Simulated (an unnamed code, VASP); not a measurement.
## Ga2PN: VASP beside the unnamed code

Wanted: the spread between two codes on one cell, functional and k mesh. The cell is generated by rule, not measured, and may not be a known phase. The cell is taken from a series of runs on this material, whose earlier steps may have relaxed, scaled, displaced or heated it; both programs get it as it stands.

Method: plane waves, with VASP 6.6.1 beside it; LDA, in the unnamed code.

The structure was built from a prototype and need not be the compound's stable phase.

## (1) The starting structure

Symmetry: P-4m2, No. 115, tetragonal system. Conventional cell: a = 3.490 Å, b = 3.490 Å, c = 4.913 Å, α = 90.00°, β = 90.00°, γ = 90.00°. N has 4 Ga at 2.02 Å nearest. Nearest to P lie 4 Ga at 2.26 Å. Nearest to Ga lie 2 N at 2.02 Å and 2 P at 2.26 Å. Farther neighbours and most contacts between anions are not listed.

Coordinates:

```
N P Ga
1.0
     4.93543    0.00000    0.00000
     0.00000    4.93543    0.00000
     0.00000    0.00000    4.91323
N P Ga
2 2 4
Direct
  0.25000 0.25000 0.25000
  0.75000 0.75000 0.25000
  0.75000 0.25000 0.75000
  0.25000 0.75000 0.75000
  0.00000 0.00000 0.04358
  0.50000 0.50000 0.04358
  0.50000 0.00000 0.45642
  0.00000 0.50000 0.45642
```

## (2) VASP: relaxation of cell and atoms, LDA

The relaxed volume is the usual yardstick between codes: in a stiff, nearly cubic crystal its relative difference is about their pressure difference at one cell divided by the bulk modulus.

Lines of VASP's logs that name or quote its potential files are left out.

INCAR

```
SYSTEM = Ga2PN
PREC = Accurate
ENCUT = 600
EDIFF = 1E-07
NELM = 120
ISMEAR = 0
SIGMA = 0.02
LREAL = .FALSE.
ALGO = Normal
GGA = CA
NBANDS = 44
LORBIT = 11
LWAVE = .FALSE.
LCHARG = .FALSE.
ISIF = 3
IBRION = 2
NSW = 80
EDIFFG = -0.005
LASPH = .TRUE.
GGA_COMPAT = .FALSE.
NELMIN = 4
KPAR = 2
```

POSCAR

```
Ga2PN
1.0
    4.9354340000      0.0000000000      0.0000000000
    0.0000000000      4.9354340000      0.0000000000
    0.0000000000      0.0000000000      4.9132310000
N P Ga
2 2 4
Direct
    0.2499998987      0.2499998987      0.2500000509
    0.7499998987      0.7499998987      0.2500000509
    0.7499998987      0.2499998987      0.7499999491
    0.2499998987      0.7499998987      0.7499999491
    0.0000000000      0.0000000000      0.0435831330
    0.5000000000      0.5000000000      0.0435831330
    0.5000000000      0.0000000000      0.4564169688
    0.0000000000      0.5000000000      0.4564169688
```

KPOINTS

```
Automatic mesh
0
Gamma
6 6 6
0 0 0
```

The projector-augmented-wave data sets are N, P and Ga_d (LDA family, release 64).

Command:

```bash
$ mpirun -np 2 vasp_std
```

Numbers of over 12 decimals in the logs are rounded to 6 here.

Output:

```text
[banner, memory and clock lines left out]
running    2 mpi-ranks, on    1 nodes
 distrk:  each k-point on    1 cores,    2 groups
 distr:  one band on    1 cores,    1 groups

 POSCAR found type information on POSCAR N P Ga
 POSCAR found :  3 types and       8 ions
 LDA part: xc-table for (Slater(with rela. corr.)+CA(PZ))
 , standard interpolation
 POSCAR, INCAR and KPOINTS ok, starting setup
 FFT: planning ... GRIDC
 FFT: planning ... GRID_SOFT
 FFT: planning ... GRID
 WAVECAR not read
 entering main loop
       N       E                     dE             d eps       ncg     rms          rms(c)
DAV:   1     0.752705327211E+03    0.75271E+03   -0.35774E+04  3728   0.301E+03
DAV:   2     0.984829322813E+02   -0.65422E+03   -0.63361E+03  3576   0.718E+02
DAV:   3    -0.396712129093E+02   -0.13815E+03   -0.13302E+03  4160   0.216E+02
DAV:   4    -0.511504871722E+02   -0.11479E+02   -0.11354E+02  4440   0.606E+01
DAV:   5    -0.515630077368E+02   -0.41252E+00   -0.41128E+00  4880   0.113E+01    0.128E+01
DAV:   6    -0.470760879235E+02    0.44869E+01   -0.18957E+01  5948   0.398E+01    0.638E+00
DAV:   7    -0.469356888921E+02    0.14040E+00   -0.29361E+00  3988   0.950E+00    0.386E+00
DAV:   8    -0.468996044033E+02    0.36084E-01   -0.12227E+00  5584   0.526E+00    0.176E+00
DAV:   9    -0.468508999158E+02    0.48704E-01   -0.25364E-01  4592   0.399E+00    0.880E-01
DAV:  10    -0.468534540939E+02   -0.25542E-02   -0.35928E-02  4280   0.149E+00    0.217E-01
DAV:  11    -0.468532004310E+02    0.25366E-03   -0.58794E-03  4832   0.892E-01    0.108E-01
DAV:  12    -0.468532970439E+02   -0.96613E-04   -0.11490E-03  4064   0.190E-01    0.525E-02
DAV:  13    -0.468533121033E+02   -0.15059E-04   -0.88439E-05  5836   0.970E-02    0.197E-02
DAV:  14    -0.468533065709E+02    0.55324E-05   -0.41686E-05  4880   0.697E-02    0.100E-02
DAV:  15    -0.468533071661E+02   -0.59514E-06   -0.60238E-06  4216   0.132E-02    0.230E-03
DAV:  16    -0.468533071095E+02    0.56551E-07   -0.56613E-07  3920   0.886E-03
   1 F= -.46853307E+02 E0= -.46853252E+02  d E =-.468533E+02
[...]
2 F= -.46853615E+02 E0= -.46853561E+02  d E =-.308100E-03
[...]
3 F= -.46853676E+02 E0= -.46853621E+02  d E =-.368488E-03
[...]
4 F= -.46853675E+02 E0= -.46853621E+02  d E =-.368096E-03
 curvature:  -0.35 expect dE=-0.231E-04 dE for cont linesearch -0.658E-06
 ZBRENT: accuracy reached
 trial: gam= 0.10928 g(F)=  0.401E-04 g(S)=  0.258E-04 ort =-0.433E-04 (trialstep = 0.947E+00)
 search vector abs. value=  0.684E-04
 bond charge predicted
       N       E                     dE             d eps       ncg     rms          rms(c)
DAV:   1    -0.468537021444E+02   -0.26920E-04   -0.10922E-02  4460   0.636E-01    0.445E-02
DAV:   2    -0.468537058390E+02   -0.36946E-05   -0.45861E-04  4540   0.213E-01    0.180E-02
DAV:   3    -0.468537019045E+02    0.39345E-05   -0.60202E-05  5496   0.541E-02    0.694E-03
DAV:   4    -0.468537011014E+02    0.80317E-06   -0.63605E-06  4616   0.158E-02    0.379E-03
DAV:   5    -0.468537008253E+02    0.27604E-06   -0.97798E-07  4228   0.671E-03    0.855E-04
DAV:   6    -0.468537008086E+02    0.16693E-07   -0.15423E-07  2600   0.332E-03
   5 F= -.46853701E+02 E0= -.46853646E+02  d E =-.256031E-04
 trial-energy change:   -0.000026  1 .order   -0.000025   -0.000058    0.000008
 step:   0.8357(harm=  0.8287)  dis= 0.00073  next Energy=   -46.853701 (dE=-0.261E-04)
 reached required accuracy - stopping structural energy minimisation
```

OUTCAR, selected parts (step 2):

```text
ion  position               nearest neighbor table
   1  0.250  0.250  0.250-   5 2.02   7 2.02   8 2.02   6 2.02
   2  0.750  0.750  0.250-   6 2.02   7 2.02   8 2.02   5 2.02
   3  0.750  0.250  0.750-   7 2.26   8 2.26   5 2.26   6 2.26
   4  0.250  0.750  0.750-   8 2.26   7 2.26   5 2.26   6 2.26
   5  0.000  0.000  0.044-   1 2.02   2 2.02   3 2.26   4 2.26
   6  0.500  0.500  0.044-   2 2.02   1 2.02   3 2.26   4 2.26
   7  0.500  0.000  0.456-   1 2.02   2 2.02   3 2.26   4 2.26
   8  0.000  0.500  0.456-   1 2.02   2 2.02   4 2.26   3 2.26

  LATTYP: Found a simple tetragonal cell.
 ALAT       =     4.9354340000
 C/A-ratio  =     0.9955013075

 Subroutine GETGRP returns: Found  8 space group operations
 (whereof  4 operations were pure point group operations)

The static configuration has the point symmetry C_2v.
 The point group associated with its full space group is D_2d.

 Found     40 irreducible k-points:

   k-points           NKPTS =     40   k-points in BZ     NKDIM =     40   number of bands    NBANDS=     44

   dimension x,y,z NGX =    40 NGY =   40 NGZ =   40
   dimension x,y,z NGXF=    80 NGYF=   80 NGZF=   80

   ENCUT  =  600.0 eV  44.10 Ry    6.64 a.u.   9.86  9.86  9.81*2*pi/ulx,y,z

   NELECT =      72.0000    total number of electrons

 k-points in reciprocal lattice and weights: Automatic mesh
   0.00000000  0.00000000  0.00000000       0.005
   0.16666667  0.00000000  0.00000000       0.019
   0.33333333  0.00000000  0.00000000       0.019
   0.50000000  0.00000000  0.00000000       0.009
   0.16666667  0.16666667  0.00000000       0.019
   0.33333333  0.16666667  0.00000000       0.037
   0.50000000  0.16666667  0.00000000       0.019
   0.33333333  0.33333333  0.00000000       0.019
   0.50000000  0.33333333  0.00000000       0.019
[...]
0.50000000  0.33333333  0.50000000       0.019
   0.50000000  0.50000000  0.50000000       0.005

 average (electrostatic) potential at core
       1 -62.7498       2 -62.7498       3 -83.1186       4 -83.1186       5 -65.4823
       6 -65.4823       7 -65.4823       8 -65.4823

 E-fermi :   5.7018

 k-point     1 :       0.0000    0.0000    0.0000
  band No.  band energies     occupation
    ...
     33       2.8866      2.00000
     34       5.0706      2.00000
     35       5.2364      2.00000
     36       5.7015      1.01200
     37       5.7015      1.01170
     38       6.8876      0.00000
     39       7.5045      0.00000
     40       8.4895      0.00000
     41       8.4895      0.00000
     42       8.5558      0.00000
    ...

 k-point     2 :       0.1667    0.0000    0.0000
  band No.  band energies     occupation
    ...
     32       2.5937      2.00000
     33       2.9016      2.00000
     34       4.8128      2.00000
     35       4.8274      2.00000
     36       5.3031      2.00000
     37       5.9801      0.00000
     38       7.1942      0.00000
     39       7.8903      0.00000
     40       8.7400      0.00000
     41       8.9967      0.00000
    ...

 k-point     3 :       0.3333    0.0000    0.0000
  band No.  band energies     occupation
    ...
     32       2.9901      2.00000
     33       3.1977      2.00000
     34       3.5617      2.00000
     35       4.2421      2.00000
     36       4.5394      2.00000
     37       7.0513      0.00000
     38       7.7022      0.00000
     39       8.6236      0.00000
     40       9.7746      0.00000
     41       9.8673      0.00000
    ...

  Total       -0.0088320     -0.0088320      0.0052003      0.0000000      0.0000000      0.0000000
  in kB       -0.1179439     -0.1179439      0.0694455      0.0000000      0.0000000      0.0000000
  external PRESSURE =      -0.0554808 kB  Pullay stress =       0.0000000 kB

  energy-cutoff  :      600.00
  volume of cell :      119.98
      direct lattice vectors                 reciprocal lattice vectors
     4.939985082  0.000000000  0.000000000     0.202429761  0.000000000  0.000000000
     0.000000000  4.939985082  0.000000000     0.000000000  0.202429761  0.000000000
     0.000000000  0.000000000  4.916370585     0.000000000  0.000000000  0.203402079

 POSITION                                       TOTAL-FORCE (eV/Angst)
 -----------------------------------------------------------------------------------
      1.23500      1.23500      1.22909         0.000000      0.000000     -0.000000
      3.70499      3.70499      1.22909         0.000000      0.000000      0.000000
      3.70499      1.23500      3.68728         0.000000      0.000000     -0.000000
      1.23500      3.70499      3.68728         0.000000      0.000000     -0.000000
      0.00000      0.00000      0.21223        -0.000000     -0.000000      0.002615
      2.46999      2.46999      0.21223        -0.000000     -0.000000      0.002615
      2.46999      0.00000      2.24596        -0.000000     -0.000000     -0.002615
      0.00000      2.46999      2.24596        -0.000000     -0.000000     -0.002615
 -----------------------------------------------------------------------------------
    total drift:                                0.000812      0.000812     -0.000653

  FREE ENERGIE OF THE ION-ELECTRON SYSTEM (eV)
  ---------------------------------------------------
  free  energy   TOTEN  =       -46.8537008086 eV

  energy  without entropy=      -46.8535916020  energy(sigma->0) =      -46.85364621

 reached required accuracy - stopping structural energy minimisation

 total charge
# of ion       s       p       d       tot
------------------------------------------
    1        1.218   2.383   0.000   3.601
    2        1.218   2.383   0.000   3.601
    3        1.020   1.622   0.000   2.642
    4        1.020   1.622   0.000   2.642
    5        0.839   0.888  10.085  11.812
    6        0.839   0.888  10.085  11.812
    7        0.839   0.888  10.085  11.812
    8        0.839   0.888  10.085  11.812
--------------------------------------------------
tot          7.830  11.563  40.341  59.734

[... 3 further parts left out ...]
```

CONTCAR:

```
Ga2PN
   1.00000000000000
     4.9399850819091427    0.0000000000000000    0.0000000000000000
     0.0000000000000000    4.9399850819091427    0.0000000000000000
     0.0000000000000000    0.0000000000000000    4.9163705848756454
  N               P               Ga
     2     2     4
Direct
     0.2499998986999969    0.2499998986999969    0.2500000508999989
     0.7499998986999969    0.7499998986999969    0.2500000508999989
     0.7499998986999969    0.2499998986999969    0.7499999491000011
     0.2499998986999969    0.7499998986999969    0.7499999491000011
     0.0000000000000000    0.0000000000000000    0.0431671082032558
     0.5000000000000000    0.5000000000000000    0.0431671082032558
     0.5000000000000000    0.0000000000000000    0.4568329935967420
     0.0000000000000000    0.5000000000000000    0.4568329935967420
```

The run keeps the 8 symmetry operations of its start, so it cannot find a distortion of lower symmetry.

(Part 1 of 2 ends here.)

[Lines on the potential files, build, host, timing and source positions are cut from VASP's logs without a mark.]

[Logs are printed without paths, hosts, clocks, repeated set-up lines and the standing remarks that a program may print on its own settings, such as how far it seeks lower states.]

[Hosts, paths, dates, database ids (printed as entryN), source tags and the programs' standing remarks are cut or masked in the printed files.]

[VASP runs that did not converge can be left out without a line of their own.]
